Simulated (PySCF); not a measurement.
Gas-phase reaction: 2 (H2SiO)3 + 6 O2 = 3 SiO2 + 3 Si(OH)4

Energies from PySCF, thermal terms from the rigid-rotor harmonic-oscillator model, ideal gas at 1 bar. † marks an energy on the PBE0/def2-TZVP geometry and frequencies; other levels use their own. MP2 freezes the core. 6-31G* has spherical d functions here. Open shells (unrestricted): O2 (multiplicity 3); the rest are closed-shell singlets. B3LYP is the form with VWN-RPA correlation. (H2SiO)3: computed as isolated molecules; such fragments, hydroxides, amides, oligomers or adducts are transient or little studied in the gas. MP2 isn't extrapolated to the basis-set limit; its ΔH°(298 K) is -2156.3 kJ in def2-SVP and -2585.9 kJ in def2-TZVPP. The harmonic model lacks anharmonicity and excited electronic states, which grow with temperature; levels with a mode under 35 cm⁻¹ are left out. Internal rotation in Si(OH)4 is treated as a harmonic vibration of one conformer, which makes the entropy rough. Soft modes under 120 cm⁻¹ make the harmonic entropy rough for (H2SiO)3.

ΔH° and ΔS° at 298 K: B3LYP/6-31G* -1839 kJ, -263 J/K; B3LYP/def2-TZVP† -2189 kJ, -251 J/K; MP2/def2-SVP† -2156 kJ, -251 J/K; MP2/def2-TZVPP† -2586 kJ, -251 J/K.

Question: With the heat capacities included, give log10 K (1 bar) at 600, 800, 1600, 2000, 2500 K from B3LYP/6-31G*, B3LYP/def2-TZVP†, MP2/def2-SVP†, MP2/def2-TZVPP†.

Answer: 
```json
[
 {"T (K)": "600", "B3LYP/6-31G*": "146.9", "B3LYP/def2-TZVP†": "178.0", "MP2/def2-SVP†": "175.1", "MP2/def2-TZVPP†": "212.5"},
 {"T (K)": "800", "B3LYP/6-31G*": "107.2", "B3LYP/def2-TZVP†": "130.7", "MP2/def2-SVP†": "128.6", "MP2/def2-TZVPP†": "156.6"},
 {"T (K)": "1600", "B3LYP/6-31G*": "47.8", "B3LYP/def2-TZVP†": "59.9", "MP2/def2-SVP†": "58.8", "MP2/def2-TZVPP†": "72.8"},
 {"T (K)": "2000", "B3LYP/6-31G*": "35.9", "B3LYP/def2-TZVP†": "45.7", "MP2/def2-SVP†": "44.8", "MP2/def2-TZVPP†": "56.1"},
 {"T (K)": "2500", "B3LYP/6-31G*": "26.4", "B3LYP/def2-TZVP†": "34.3", "MP2/def2-SVP†": "33.7", "MP2/def2-TZVPP†": "42.6"}
]
```
